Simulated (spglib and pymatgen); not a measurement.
# LiTl in Cmce

Space group Cmce (No. 64); a = 11.8816 Å, b = 11.1657 Å, c = 8.1709 Å, α = 90.00°, β = 90.00°, γ = 90.00°

```json
[
 {"atom": "Li", "site": "8e", "symmetry": ".2.", "x": "0.2500", "y": "0.1496", "z": "0.2500"},
 {"atom": "Li", "site": "8d", "symmetry": "2..", "x": "0.1560", "y": "0.0000", "z": "0.0000"},
 {"atom": "Li", "site": "8f", "symmetry": "m..", "x": "0.0000", "y": "0.3174", "z": "0.3940"},
 {"atom": "Tl", "site": "16g", "symmetry": "1", "x": "0.1494", "y": "0.3587", "z": "0.0930"},
 {"atom": "Tl", "site": "8f", "symmetry": "m..", "x": "0.0000", "y": "0.0884", "z": "0.2396"}
]
```

Question: List all atoms of the conventional cell.

Answer: 48 atoms, in fractional coordinates:

```csv
atom,x,y,z
Li,0.2500,0.1496,0.2500
Li,0.2500,0.3504,0.7500
Li,0.2500,0.6496,0.2500
Li,0.2500,0.8504,0.7500
Li,0.7500,0.1496,0.2500
Li,0.7500,0.3504,0.7500
Li,0.7500,0.6496,0.2500
Li,0.7500,0.8504,0.7500
Li,0.1560,0.0000,0.0000
Li,0.1560,0.5000,0.5000
Li,0.3440,0.0000,0.5000
Li,0.3440,0.5000,0.0000
Li,0.6560,0.0000,0.5000
Li,0.6560,0.5000,0.0000
Li,0.8440,0.0000,0.0000
Li,0.8440,0.5000,0.5000
Li,0.0000,0.1826,0.8940
Li,0.0000,0.3174,0.3940
Li,0.0000,0.6826,0.6060
Li,0.0000,0.8174,0.1060
Li,0.5000,0.1826,0.6060
Li,0.5000,0.3174,0.1060
Li,0.5000,0.6826,0.8940
Li,0.5000,0.8174,0.3940
Tl,0.1494,0.1413,0.5930
Tl,0.1494,0.3587,0.0930
Tl,0.1494,0.6413,0.9070
Tl,0.1494,0.8587,0.4070
Tl,0.3506,0.1413,0.9070
Tl,0.3506,0.3587,0.4070
Tl,0.3506,0.6413,0.5930
Tl,0.3506,0.8587,0.0930
Tl,0.6494,0.1413,0.9070
Tl,0.6494,0.3587,0.4070
Tl,0.6494,0.6413,0.5930
Tl,0.6494,0.8587,0.0930
Tl,0.8506,0.1413,0.5930
Tl,0.8506,0.3587,0.0930
Tl,0.8506,0.6413,0.9070
Tl,0.8506,0.8587,0.4070
Tl,0.0000,0.0884,0.2396
Tl,0.0000,0.4116,0.7396
Tl,0.0000,0.5884,0.2604
Tl,0.0000,0.9116,0.7604
Tl,0.5000,0.0884,0.2604
Tl,0.5000,0.4116,0.7604
Tl,0.5000,0.5884,0.2396
Tl,0.5000,0.9116,0.7396
```

Structure: Materials Project mp-1237690, relaxed with DFT. (spglib and pymatgen; tolerance 0.01 Å.)
